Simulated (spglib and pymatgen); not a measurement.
Space group R-3m, hexagonal axes (No. 166); a = 3.999 Å, b = 3.999 Å, c = 18.515 Å, α = 90.00°, β = 90.00°, γ = 120.00°

```
atom  site  symmetry       x       y       z
----  ----  --------  ------  ------  ------
Li      3a       -3m  0.0000  0.0000  0.0000
Sm      3b       -3m  0.0000  0.0000  0.5000
S       6c        3m  0.0000  0.0000  0.2516
```

In the conventional cell, repeated periodically, the Sm atom at (0.0000, 0.0000, 0.5000) of the first cell is removed; no atom relaxes.

Question: Give the symmetry of the changed crystal and its independent sites.

Answer: Trigonal, point group -3m (order 12, from 12), Pearson symbol hP11. Sites in one of the equivalent settings:

Space group P-3m1 (No. 164); a = 3.9990 Å, b = 3.9990 Å, c = 18.5153 Å, α = 90.00°, β = 90.00°, γ = 120.00°

| atom | site | symmetry | x | y | z |
|---|---|---|---|---|---|
| Li | 1a | -3m. | 0.0000 | 0.0000 | 0.0000 |
| Sm | 2d | 3m. | 0.3333 | 0.6667 | 0.1667 |
| S | 2c | 3m. | 0.0000 | 0.0000 | 0.2516 |
| S | 2d | 3m. | 0.6667 | 0.3333 | 0.0817 |
| Li | 2d | 3m. | 0.6667 | 0.3333 | 0.3333 |
| S | 2d | 3m. | 0.3333 | 0.6667 | 0.4151 |

Structure: Materials Project mp-1222296, relaxed with DFT. Worked out with spglib and pymatgen to 0.01 Å.
